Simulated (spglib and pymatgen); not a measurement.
Space group P4₁32 (No. 213); a = b = c = 7.0634 Å, α = β = γ = 90.00°

```tsv
atom	site	symmetry	x	y	z
Al	8c	.3.	0.0715	0.0715	0.0715
Nb	12d	..2	0.1250	0.2046	0.4546
N	4a	.32	0.3750	0.3750	0.3750
```

The cell is strained by +2 % along [001]; perpendicular directions and fractional coordinates are kept.

Question: What space group results, and how do the sites split?

Answer: Tetragonal, point group 422 (order 8, from 24), Pearson symbol tP24. Geometry alone; nothing is said of energy. Sites in one of the equivalent settings:

Space group P4₁2₁2 (No. 92); a = 7.063 Å, b = 7.063 Å, c = 7.205 Å, α = 90.00°, β = 90.00°, γ = 90.00°

```tsv
atom	site	symmetry	x	y	z
Al	8b	1	0.0715	0.3215	0.0535
Nb	4a	..2	0.4546	0.4546	0.0000
Nb	8b	1	0.3750	0.2046	0.3296
N	4a	..2	0.1250	0.1250	0.5000
```

The structure is the DFT-relaxed one (GGA, GGA+U or r2SCAN) of Materials Project entry mp-1191953. Analysis: spglib and pymatgen, 0.01 Å.
